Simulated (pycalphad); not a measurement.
Effect of Al content in Sn-Al

Source of the numbers: pycalphad with the COST 507 light-alloy database (1999); pressure 1 atm. The data set is of 1999 and partly superseded. Phase fractions are per mole of atoms.

| alloy | liquidus (K) | first solid | solidus (K) | phases at 640 K |
|---|---|---|---|---|
| Sn-32.2Al (at.%) | 797 | FCC_A1 | 502 | LIQUID 0.74, FCC_A1 0.26 |
| Sn-48.3Al (at.%) | 841 | FCC_A1 | 502 | LIQUID 0.57, FCC_A1 0.43 |
| Sn-64.4Al (at.%) | ? | FCC_A1 | 502 | ? |

**Question.** Fill in the missing entries.

**Answer.** 
- Sn-64.4Al (at.%), liquidus (K): 860
- Sn-64.4Al (at.%), phases at 640 K: FCC_A1 0.61, LIQUID 0.39

FCC_A1 is fcc.
